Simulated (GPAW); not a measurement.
# Work function of Hf2NCl2 MXene monolayer at several levels, part 2 of 2

How far do functional and basis move the work function of Hf2NCl2 MXene monolayer?

GPAW 26.7.0; GPAW, PAW setups; layer in a repeated cell with vacuum, relaxation of atoms and in-plane cell (the session's first sound run).

So far, upper work function (eV): step 3 (the slab's potential, PBE, GPAW) 3.43; step 4 (LDA) 3.74; step 5 (GPAW, PAW setups) 3.66.

**6. Self-consistent run: xc = "vdW-DF2"**

Level of this step: GPAW, PAW setups; slab in vacuum (GPAW).

The same geometry under vdW-DF2, to see how far the functional moves the levels against the vacuum (the van der Waals functionals take revPBE setups).

run.py

```python
import json
import numpy as np
from ase import Atoms
from gpaw import GPAW, PW

slab = Atoms(
    ['Cl', 'Hf', 'N', 'Hf', 'Cl'],
    positions=[
        [0.00000, 1.95208, 8.00000],
        [1.69056, 0.97604, 9.77765],
        [0.00000, -0.00000, 10.89502],
        [0.00000, 1.95208, 12.01240],
        [1.69056, 0.97604, 13.79004]],
    cell=[[3.38111, 0.0, 0.0], [-1.69056, 2.92813, 0.0], [0.0, 0.0, 21.79]],
    pbc=[True, True, False])

slab.calc = GPAW(mode=PW(500), xc='vdW-DF2', kpts={'size': (12, 12, 1), 'gamma': True},
                 occupations={'name': 'fermi-dirac', 'width': 0.05}, nbands='160%',
                 convergence={'density': 1e-05}, maxiter=200,
                 poissonsolver={'dipolelayer': 'xy'},
                 symmetry={'tolerance': 1e-3}, txt='slab.txt')
result = {}
energy = slab.get_potential_energy()
fermi = slab.calc.get_fermi_level()
v = slab.calc.get_electrostatic_potential().mean((0, 1)) - fermi
n = slab.calc.get_pseudo_density().mean((0, 1))
L = slab.cell[2, 2]
z = np.arange(len(v)) * L / len(v)
low, high = slab.positions[:, 2].min(), slab.positions[:, 2].max()
below, above = np.interp([low - 5.8, high + 5.8], z, v)
slopes = [np.interp(x, z, np.gradient(v, z)) for x in (low - 5.8, high + 5.8)]
eps = np.array([[slab.calc.get_eigenvalues(k, s) for k in range(len(slab.calc.get_ibz_k_points()))]
                for s in range(slab.calc.get_number_of_spins())]) - fermi
top, bottom = eps[eps < 0].max(), eps[eps > 0].min()
dipole = slab.get_dipole_moment()[2]
print(f'energy {energy:.4f} eV, Fermi level {fermi:.4f} eV, dipole {dipole:.5f} e A')
print(f'potential 5.8 A off the faces, from the Fermi level: lower {below:.4f} eV, upper {above:.4f} eV')
print(f'slope of the potential there: lower {slopes[0]:.5f}, upper {slopes[1]:.5f} eV/A')
print(f'nearest levels on the mesh: {top:.4f} and {bottom:.4f} eV')
print('magnetic moment', round(slab.get_magnetic_moment(), 3))
result.update(energy=energy, fermi=fermi, dipole=dipole, below=below, above=above, slopes=slopes, edges=[top, bottom],
              z=z.tolist(), v=v.tolist(), n=n.tolist(), positions=slab.positions.tolist(),
              forces=slab.get_forces(apply_constraint=False).tolist(), moments=slab.get_magnetic_moments().tolist())
json.dump(result, open('result.json', 'w'))
```

Launch:

```
OMP_NUM_THREADS=1 OPENBLAS_NUM_THREADS=1 python run.py
```

Output:

```text
energy -391.4892 eV, Fermi level 1.5866 eV, dipole 0.00060 e A
potential 5.8 A off the faces, from the Fermi level: lower 3.8639 eV, upper 3.8500 eV
slope of the potential there: lower -0.00301, upper 0.00302 eV/A
nearest levels on the mesh: -0.0067 and 0.1702 eV
magnetic moment 0.0
```

The job ended after 2.3 min (1 thread of Arm Neoverse V1, shared host; peak memory 0.47 GiB).

Numbers from this step:

| Item | Value |
| --- | --- |
| dipole along the normal | 5.96e-4 e·Å |
| levels nearest the Fermi level on the mesh | -0.006720, 0.1702 eV from the Fermi level |
| upper work function | 3.850 eV |
| lower work function | 3.864 eV |

Electrostatic potential energy of an electron (without an applied field's), less the Fermi level, planar mean against z:

z (Å), electrostatic potential energy of an electron (without an applied field's), less the Fermi level, planar mean (eV) and a bar from the least value:
```
      0.0        3.9 ##############################
      0.5        3.9 ##############################
      1.0        3.9 ##############################
      1.5        3.9 ##############################
      2.0        3.9 ##############################
      2.5        3.9 ##############################
      3.0        3.9 ##############################
      3.5        3.9 ##############################
      4.0        3.9 ##############################
      4.5        3.9 ##############################
      5.0        3.8 ##############################
      5.5        3.8 ##############################
      6.0        3.8 ##############################
      6.5        3.5 ##############################
      7.0        2.2 ############################
      7.5       -4.4 ####################
      8.0      -17.9 ####
      8.5       -7.2 #################
      9.0       -7.0 #################
      9.5      -18.1 ####
     10.0      -19.1 ###
     10.5      -10.6 #############
     11.0      -13.4 ##########
     11.5      -12.8 ##########
     12.0      -21.6 
     12.5      -12.8 ##########
     13.0       -5.2 ###################
     13.5      -12.3 ###########
     14.0      -13.6 #########
     14.5       -0.4 #########################
     15.0        3.0 #############################
     15.5        3.7 ##############################
     16.0        3.8 ##############################
     16.5        3.8 ##############################
     17.0        3.8 ##############################
     17.5        3.8 ##############################
     18.0        3.8 ##############################
     18.5        3.8 ##############################
     19.0        3.8 ##############################
     19.5        3.8 ##############################
     20.0        3.9 ##############################
     20.5        3.9 ##############################
     21.0        3.9 ##############################
     21.5        3.9 ##############################
```

The upper face's work function is 3.850 eV, against 3.428 eV in the first plane-wave PBE run at this geometry.

**7. Self-consistent run: xc = "RPBE"**

The same geometry under RPBE, to see how far the functional moves the levels against the vacuum.

Changes to run.py since step 6:

```diff
@@ -16,3 +16,3 @@
 
-slab.calc = GPAW(mode=PW(500), xc='vdW-DF2', kpts={'size': (12, 12, 1), 'gamma': True},
+slab.calc = GPAW(mode=PW(500), xc='RPBE', kpts={'size': (12, 12, 1), 'gamma': True},
                  occupations={'name': 'fermi-dirac', 'width': 0.05}, nbands='160%',
```

Output:

```text
energy -32.3481 eV, Fermi level 1.9448 eV, dipole 0.00060 e A
potential 5.8 A off the faces, from the Fermi level: lower 3.3235 eV, upper 3.3096 eV
slope of the potential there: lower -0.00033, upper 0.00034 eV/A
nearest levels on the mesh: -0.0119 and 0.1749 eV
magnetic moment 0.0
```

Elapsed: 1.7 min, on 1 thread; peak memory 0.28 GiB.

Numbers from this step:

- levels nearest the Fermi level on the mesh: -0.01191, 0.1749 eV from the Fermi level
- upper work function: 3.310 eV
- lower work function: 3.324 eV

The upper face's work function is 3.310 eV, against 3.428 eV in the first plane-wave PBE run at this geometry.

**8. Self-consistent run: xc = "revPBE"**

The same geometry under revPBE, to see how far the functional moves the levels against the vacuum.

Changes to run.py since step 7:

```diff
@@ -16,3 +16,3 @@
 
-slab.calc = GPAW(mode=PW(500), xc='RPBE', kpts={'size': (12, 12, 1), 'gamma': True},
+slab.calc = GPAW(mode=PW(500), xc='revPBE', kpts={'size': (12, 12, 1), 'gamma': True},
                  occupations={'name': 'fermi-dirac', 'width': 0.05}, nbands='160%',
```

Output:

```text
energy -32.6346 eV, Fermi level 1.9324 eV, dipole 0.00060 e A
potential 5.8 A off the faces, from the Fermi level: lower 3.3237 eV, upper 3.3098 eV
slope of the potential there: lower -0.00033, upper 0.00034 eV/A
nearest levels on the mesh: -0.0119 and 0.1754 eV
magnetic moment 0.0
```

Elapsed: 1.7 min, on 1 thread; peak memory 0.28 GiB.

This step gave:

- levels nearest the Fermi level on the mesh: -0.01187, 0.1754 eV from the Fermi level

The electrostatic potential energy of an electron (without an applied field's), less the Fermi level, planar mean oscillates, so the rows of the table below give means over windows of 1.82 Å about each position, cut where the curve ends. Its maxima inside the range that stand out by 2 % of the span (Å: eV): 8.7: -5.11, 10.5: -10.4, 11.3: -10.4, 13.1: -5.12. Its minima: 8.0: -18.2, 9.8: -21.4, 10.9: -14.3, 12.0: -21.4, 13.8: -18.2.

Table of electrostatic potential energy of an electron (without an applied field's), less the Fermi level, planar mean by z; means over each step:

```
z (Å)  electrostatic potential energy of an electron (without an applied field's), less the Fermi level, planar mean (eV)
 0.91                                                                                                                3.32
 2.73                                                                                                                3.32
 4.55                                                                                                                3.32
 6.37                                                                                                                2.69
 8.19                                                                                                               -9.30
10.01                                                                                                               -15.1
11.83                                                                                                               -14.9
13.65                                                                                                               -9.10
15.47                                                                                                                2.78
17.29                                                                                                                3.31
19.11                                                                                                                3.31
20.93                                                                                                                3.31
```

The upper face's work function is 3.310 eV, against 3.428 eV in the first plane-wave PBE run at this geometry.

**9. Real-space grid: mode = "fd"**

A real-space grid is a second complete basis, so it checks the plane-wave result.

Changes to run.py since step 8:

```diff
@@ -3,3 +3,3 @@
 from ase import Atoms
-from gpaw import GPAW, PW
+from gpaw import GPAW
 
@@ -16,3 +16,3 @@
 
-slab.calc = GPAW(mode=PW(500), xc='revPBE', kpts={'size': (12, 12, 1), 'gamma': True},
+slab.calc = GPAW(mode='fd', h=0.18, xc='PBE', kpts={'size': (12, 12, 1), 'gamma': True},
                  occupations={'name': 'fermi-dirac', 'width': 0.05}, nbands='160%',
```

Output:

```text
energy -34.9415 eV, Fermi level -3.4323 eV, dipole 0.00075 e A
potential 5.8 A off the faces, from the Fermi level: lower 3.4393 eV, upper 3.4254 eV
slope of the potential there: lower -0.00000, upper 0.00000 eV/A
nearest levels on the mesh: -0.0131 and 0.1740 eV
magnetic moment 0.0
```

Elapsed: 3.3 min, on 1 thread; peak memory 0.66 GiB.

Numbers from this step:

```
dipole along the normal                    : 7.50e-4 e·Å
levels nearest the Fermi level on the mesh : -0.01314, 0.1740 eV from the Fermi level
upper work function                        : 3.425 eV
lower work function                        : 3.439 eV
```

The electrostatic potential energy of an electron (without an applied field's), less the Fermi level, planar mean oscillates, so the rows of the table below give means over windows of 1.82 Å about each position, cut where the curve ends. Its maxima inside the range that stand out by 2 % of the span (Å: eV): 8.7: -5.01, 10.5: -10.3, 11.3: -10.3, 13.1: -5.02. Its minima: 8.0: -18.1, 9.8: -21.3, 10.9: -14.1, 12.0: -21.3, 13.8: -18.1.

The electrostatic potential energy of an electron (without an applied field's), less the Fermi level, planar mean by z; means over each step:

z (Å), electrostatic potential energy of an electron (without an applied field's), less the Fermi level, planar mean (eV) and a bar from the least value:
```
     0.91        3.4 ##############################
     2.73        3.4 ##############################
     4.55        3.4 ##############################
     6.37        2.8 #############################
     8.19       -9.2 #########
    10.01      -15.0 
    11.83      -14.8 
    13.65       -9.0 ##########
    15.47        2.9 #############################
    17.29        3.4 ##############################
    19.11        3.4 ##############################
    20.93        3.4 ##############################
```

The upper face's work function is 3.425 eV, against 3.428 eV in the first plane-wave PBE run at this geometry.

**10. Atomic orbitals: mode = "lcao"**

Atom-centred orbitals end a few angstrom from the surface, which tests how much the density's tail matters.

Changes to run.py since step 9:

```diff
@@ -16,4 +16,4 @@
 
-slab.calc = GPAW(mode='fd', h=0.18, xc='PBE', kpts={'size': (12, 12, 1), 'gamma': True},
-                 occupations={'name': 'fermi-dirac', 'width': 0.05}, nbands='160%',
+slab.calc = GPAW(mode='lcao', basis='dzp', h=0.18, xc='PBE', kpts={'size': (12, 12, 1), 'gamma': True},
+                 occupations={'name': 'fermi-dirac', 'width': 0.05}, nbands='120%',
                  convergence={'density': 1e-05}, maxiter=200,
```

Output:

```text
energy -33.3630 eV, Fermi level -3.5392 eV, dipole 0.00075 e A
potential 5.8 A off the faces, from the Fermi level: lower 3.5461 eV, upper 3.5322 eV
slope of the potential there: lower -0.00000, upper -0.00000 eV/A
nearest levels on the mesh: -0.0167 and 0.0015 eV
magnetic moment 0.0
```

Run time: 3.4 min. Hardware: 1 thread; peak memory 0.31 GiB.

Numbers from this step:

| Quantity | Value |
| --- | --- |
| dipole along the normal | 7.51e-4 e·Å |
| levels nearest the Fermi level on the mesh | -0.01667, 0.001473 eV from the Fermi level |
| upper work function | 3.532 eV |
| lower work function | 3.546 eV |

The upper face's work function is 3.532 eV, against 3.428 eV in the first plane-wave PBE run at this geometry.

**11. The ladder**

Times are for 1 thread of Arm Neoverse V1, shared host. The runs compared:

```
no.         run  upper work function (eV)  lower work function (eV)     time  memory (GiB)
  1          pw                     3.428                     3.442  1.7 min          0.28
  2         LDA                     3.744                     3.757     99 s          0.27
  3  optPBE vdW                     3.656                     3.670    2 min          0.48
  4     vdW DF2                     3.850                     3.864  2.3 min          0.47
  5        RPBE                     3.310                     3.324  1.7 min          0.28
  6      revPBE                     3.310                     3.324  1.7 min          0.28
  7          fd                     3.425                     3.439  3.3 min          0.66
  8        lcao                     3.532                     3.546  3.4 min          0.31
```

**12. Side by side**

Results and costs are gathered.

This step: comparison of work functions, dipole and cost (GPAW 26.7.0).

Ladder, by row:

```
      step  code  work function, upper (eV)  work function, lower (eV)  dipole (e Å)  wall time (s)  peak memory (GiB)  threads
        pw  GPAW                      3.428                      3.442       5.96e-4          102.2               0.28        1
       LDA  GPAW                      3.744                      3.757       5.98e-4          99.49               0.27        1
optPBE-vdW  GPAW                      3.656                       3.67       5.95e-4          121.2               0.48        1
   vdW-DF2  GPAW                       3.85                      3.864       5.96e-4            135               0.47        1
      RPBE  GPAW                       3.31                      3.324       5.96e-4          102.6               0.28        1
    revPBE  GPAW                       3.31                      3.324       5.96e-4            103               0.28        1
        fd  GPAW                      3.425                      3.439       7.50e-4          196.4               0.66        1
      lcao  GPAW                      3.532                      3.546       7.51e-4          206.8               0.31        1
```

**13. Outcome**

```json
{
 "work function, upper and lower face": "3.428 and 3.442 eV",
 "dipole along the normal": "6.0e-4 e Å"
}
```

**Reading.** With plane waves and PBE the work function is 3.43 eV on the upper face and 3.44 eV on the lower. Over the sound runs of the table the upper face's work function spans 3.310 (RPBE) to 3.850 eV (vdW-DF2). Atomic orbitals miss the plane-wave value by 0.10 eV, since they describe the tail of the density in the vacuum poorly. The starting lattice was a guess from atomic radii; the relaxation moved it by 5 %. The small printed dipole stands for a step of -11 meV from the lower to the upper face, and the probes find -14 meV; values this small are near the numerical noise of both. The cell holds an odd number of electrons, so without spin polarisation it must come out metallic and without a moment, whatever its true state. The layer's cell and atoms come from the relaxation; spin-orbit coupling and temperature are left out.

[Logs are printed without paths, hosts, clocks, repeated set-up lines and the standing remarks that a program may print on its own settings, such as how far it seeks lower states.]

[Hosts, paths, dates, database ids (printed as entryN), source tags and the programs' standing remarks are cut or masked in the printed files.]
